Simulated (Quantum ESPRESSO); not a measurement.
# Input and output of a self-consistent single point for LaAl8Fe4 (I4/mmm, 13 atoms in the cell) (Quantum ESPRESSO)

Method of the run: PBEsol, GBRV 1.5 ultrasoft (PBESOL) pseudopotentials (plane waves; Quantum ESPRESSO).

The input file:

```fortran
&control
 calculation = 'scf'
 prefix = 'scf'
 outdir = './tmp'
 pseudo_dir = './'
 verbosity = 'high'
 tprnfor = .true.
 tstress = .true.
/
&system
 ibrav = 7
 celldm(1) = 16.76752101
 celldm(3) = 0.5641243820
 nat = 13
 ntyp = 3
 ecutwfc = 50
 ecutrho = 400
 occupations = 'smearing'
 smearing = 'mp'
 degauss = 0.0073499
 nspin = 2
 starting_magnetization(3) = 0.250
/
&electrons
 conv_thr = 1e-10
 mixing_beta = 0.5
/
ATOMIC_SPECIES
La   138.9055  la_pbesol_v1.uspp.F.UPF
Al    26.9815  al_pbesol_v1.uspp.F.UPF
Fe    55.8450  fe_pbesol_v1.5.uspp.F.UPF
ATOMIC_POSITIONS angstrom
La    0.00000000    0.00000000    0.00000000
Al    0.00000000    2.02951900    2.50273500
Al   -4.43649500    2.40697600    0.00000000
Al   -2.02951900    0.00000000    2.50273500
Al   -2.40697600    4.43649500    0.00000000
Al    0.00000000    3.06827994    0.00000000
Al    0.00000000    5.80471006    0.00000000
Al   -3.06827994    0.00000000    0.00000000
Al   -5.80471006    0.00000000    0.00000000
Fe   -2.21824750    2.21824750    1.25136750
Fe   -2.21824750   -2.21824750    1.25136750
Fe   -2.21824750    2.21824750   -1.25136750
Fe    2.21824750    2.21824750    1.25136750
K_POINTS automatic
4 4 4  0 0 0
```

Output (repeated stretches shortened):

```
     G-vector sticks info
     --------------------
     sticks:   dense  smooth     PW     G-vecs:    dense   smooth      PW
     Sum        5141    2567    781               179635    63605   10819

     bravais-lattice index     =            7
     lattice parameter (alat)  =      16.7675  a.u.
     unit-cell volume          =    1329.6932 (a.u.)^3
     number of atoms/cell      =           13
     number of atomic types    =            3
     number of electrons       =        99.00
     number of Kohn-Sham states=           60
     kinetic-energy cutoff     =      50.0000  Ry
     charge density cutoff     =     400.0000  Ry
     scf convergence threshold =      1.0E-10
     mixing beta               =       0.5000
     number of iterations used =            8  plain     mixing
     Exchange-correlation= SLA  PW   PSX  PSC
                           (   1   4  10   8   0   0   0)

     crystal axes: (cart. coord. in units of alat)
               a(1) = (   0.500000  -0.500000   0.282062 )
               a(2) = (   0.500000   0.500000   0.282062 )
               a(3) = (  -0.500000  -0.500000   0.282062 )

     reciprocal axes: (cart. coord. in units 2 pi/alat)
               b(1) = (  1.000000 -1.000000  0.000000 )
               b(2) = (  0.000000  1.000000  1.772659 )
               b(3) = ( -1.000000  0.000000  1.772659 )

     ./la_pbesol_v1.uspp.F.UPF
     Pseudo is Ultrasoft + core correction, Zval = 11.0
     Using radial grid of  995 points,  8 beta functions with:
     Q(r) pseudized with  8 coefficients,  rinner =    1.700   1.700   1.700
                                                       1.700   1.700   1.700
                                                       1.700

     ./al_pbesol_v1.uspp.F.UPF
     Pseudo is Ultrasoft + core correction, Zval =  3.0
     Using radial grid of  893 points,  3 beta functions with:
   [... lines left out ...]
        k(    2) = (  -0.2500000   0.0000000   0.4431647), wk =   0.1250000
        k(    3) = (   0.5000000   0.0000000  -0.8863294), wk =   0.0625000
        k(    4) = (  -0.2500000   0.2500000   0.8863294), wk =   0.1250000
        k(    5) = (   0.5000000   0.2500000  -0.4431647), wk =   0.2500000
        k(    6) = (   0.2500000   0.2500000   0.0000000), wk =   0.0625000
        k(    7) = (   0.5000000  -0.5000000  -1.7726587), wk =   0.0312500
        k(    8) = (   0.0000000   0.0000000   0.8863294), wk =   0.0312500
        k(    9) = (   0.7500000   0.0000000  -0.4431647), wk =   0.1250000
        k(   10) = (   0.5000000   0.0000000   0.0000000), wk =   0.0625000
        k(   11) = (   0.7500000  -0.7500000  -1.7726587), wk =   0.0625000
        k(   12) = (   0.5000000  -0.5000000  -0.8863294), wk =   0.0312500
        k(   13) = (   0.0000000   0.0000000  -1.7726587), wk =   0.0156250

     Dense  grid:   179635 G-vectors     FFT dimensions: (  81,  81,  81)

     Smooth grid:    63605 G-vectors     FFT dimensions: (  60,  60,  60)

     Initial potential from superposition of free atoms

     starting charge      94.9518, renormalised to      99.0000

     negative rho (up, down):  3.948E-02 3.950E-02
     Self-consistent Calculation

     iteration #  1     ecut=    50.00 Ry     beta= 0.50
     Davidson diagonalization with overlap

---- Real-time Memory Report at c_bands before calling an iterative solver
          1673 MiB given to the printing process from OS
           369 MiB allocation reported by mallinfo(arena+hblkhd)
------------------
     ethr =  1.00E-02,  avg # of iterations =  2.5

     negative rho (up, down):  3.344E-02 3.226E-02

     total energy              =   -1154.96956013 Ry
     estimated scf accuracy    <       3.60182863 Ry

     total magnetization       =     9.56 Bohr mag/cell
     absolute magnetization    =    11.75 Bohr mag/cell

     iteration #  2     ecut=    50.00 Ry     beta= 0.50
     Davidson diagonalization with overlap

---- Real-time Memory Report at c_bands before calling an iterative solver
          1930 MiB given to the printing process from OS
           402 MiB allocation reported by mallinfo(arena+hblkhd)
------------------
     ethr =  3.64E-03,  avg # of iterations =  4.6

   [... lines left out ...]
          1968 MiB given to the printing process from OS
           433 MiB allocation reported by mallinfo(arena+hblkhd)
------------------
     ethr =  1.36E-13,  avg # of iterations =  4.3

     negative rho (up, down):  2.888E-02 2.611E-02

     Magnetic moment per site  (integrated on atomic sphere of radius R)
     atom   1 (R=0.143)  charge=  8.3251  magn= -0.0496
     atom   2 (R=0.119)  charge=  1.3160  magn= -0.0339
     atom   3 (R=0.119)  charge=  1.3160  magn= -0.0339
     atom   4 (R=0.119)  charge=  1.3160  magn= -0.0339
     atom   5 (R=0.119)  charge=  1.3160  magn= -0.0339
     atom   6 (R=0.119)  charge=  1.2606  magn= -0.0359
     atom   7 (R=0.119)  charge=  1.2606  magn= -0.0359
     atom   8 (R=0.119)  charge=  1.2606  magn= -0.0359
     atom   9 (R=0.119)  charge=  1.2606  magn= -0.0359
     atom  10 (R=0.116)  charge= 14.5112  magn=  1.6049
     atom  11 (R=0.116)  charge= 14.5112  magn=  1.6049
     atom  12 (R=0.116)  charge= 14.5112  magn=  1.6049
     atom  13 (R=0.116)  charge= 14.5112  magn=  1.6049
     End of self-consistent calculation

 ------ SPIN UP ------------

          k = 0.0000 0.0000 0.0000 (  7971 PWs)   bands (ev):

   -75.9583 -75.9583 -75.9305 -75.9305 -42.4078 -42.4078 -42.1945 -42.1945
   -42.0758 -42.0758 -42.0753 -42.0753 -42.0504 -42.0502 -42.0261 -42.0260
   -20.5416  -4.4657  -4.4547  -4.4547   1.1593   4.8496   4.8496   5.1259
     5.2598   6.2331   6.5863   7.6411   7.6549   7.6549   7.9256   7.9298
     8.1415   8.1667   8.1934   8.1934   8.8117   9.0931   9.2343   9.6091
     9.6091   9.8079   9.8079   9.9208  10.1172  10.1188  10.1188  10.2416
    10.4096  10.4096  10.4856  10.4856  10.6627  11.6091  12.3195  12.3195
    13.9305  13.9305  13.9357  14.1316

     occupation numbers
     1.0000   1.0000   1.0000   1.0000   1.0000   1.0000   1.0000   1.0000
     1.0000   1.0000   1.0000   1.0000   1.0000   1.0000   1.0000   1.0000
     1.0000   1.0000   1.0000   1.0000   1.0000   1.0000   1.0000   1.0000
     1.0000   1.0000   1.0000   1.0000   1.0000   1.0000   1.0000   1.0000
     1.0000   1.0000   1.0000   1.0000   1.0000   1.0000   1.0000   1.0000
     1.0000   1.0000   1.0000   1.0000   1.0000   1.0000   1.0000   1.0000
     1.0000   1.0000   1.0000   1.0000   1.0000  -0.0001  -0.0000  -0.0000
    -0.0000  -0.0000  -0.0000  -0.0000

          k =-0.2500 0.0000 0.4432 (  7943 PWs)   bands (ev):

   -75.9542 -75.9542 -75.9346 -75.9346 -42.3750 -42.3750 -42.2230 -42.2229
   -42.0721 -42.0720 -42.0700 -42.0699 -42.0541 -42.0539 -42.0364 -42.0363
   -20.5400  -4.5359  -4.4509  -4.4506   1.6765   4.4714   4.5193   5.0267
     5.9910   6.1192   6.1903   6.5685   6.7409   7.8345   8.0456   8.1338
     8.2603   8.6230   8.7345   8.7940   9.0292   9.2063   9.2785   9.3022
     9.3785   9.5658   9.8050   9.9221  10.0031  10.0707  10.1652  10.2267
    10.2544  10.4104  10.7020  11.0830  11.3482  11.9754  12.3552  12.9897
    13.1810  13.2510  13.7438  13.8419

     occupation numbers
     1.0000   1.0000   1.0000   1.0000   1.0000   1.0000   1.0000   1.0000
     1.0000   1.0000   1.0000   1.0000   1.0000   1.0000   1.0000   1.0000
   [... lines left out ...]
     the Fermi energy is    11.3041 ev
!    total energy              =   -1156.65296910 Ry
     total magnetization       =     5.85 Bohr mag/cell
     absolute magnetization    =     7.37 Bohr mag/cell
   [... lines left out ...]
     atom    2 type  2   force =    -0.00000000   -0.00474372    0.00000000
     atom    3 type  2   force =    -0.00000000    0.00474372    0.00000000
     atom    4 type  2   force =     0.00474372    0.00000000    0.00000000
     atom    5 type  2   force =    -0.00474372    0.00000000    0.00000000
     atom    6 type  2   force =     0.00000000   -0.00788497   -0.00000000
     atom    7 type  2   force =     0.00000000    0.00788497    0.00000000
     atom    8 type  2   force =     0.00788497    0.00000000   -0.00000000
     atom    9 type  2   force =    -0.00788497    0.00000000    0.00000000
     atom   10 type  3   force =     0.00000000    0.00000000    0.00000000
     atom   11 type  3   force =     0.00000000    0.00000000   -0.00000000
     atom   12 type  3   force =    -0.00000000    0.00000000    0.00000000
     atom   13 type  3   force =    -0.00000000    0.00000000    0.00000000

     Total force =     0.018404     Total SCF correction =     0.000002

     negative rho (up, down):  2.888E-02 2.611E-02
          total   stress  (Ry/bohr**3)                   (kbar)     P=      -35.43
  -0.00028714  -0.00000000  -0.00000000          -42.24       -0.00       -0.00
  -0.00000000  -0.00028714   0.00000000           -0.00      -42.24        0.00
  -0.00000000   0.00000000  -0.00014826           -0.00        0.00      -21.81

   JOB DONE.
```

The run converged in 18 iterations.

The starting cell comes from a database of computed structures (which also holds hypothetical and non-ambient phases and stackings), without a prior relaxation at this level. The magnetic order is the one reached from the typed start; others were not searched systematically. With a pressure of about -4 GPa the cell is away from its equilibrium volume at this level.

Cost on one core of a shared machine: roughly 10 min.
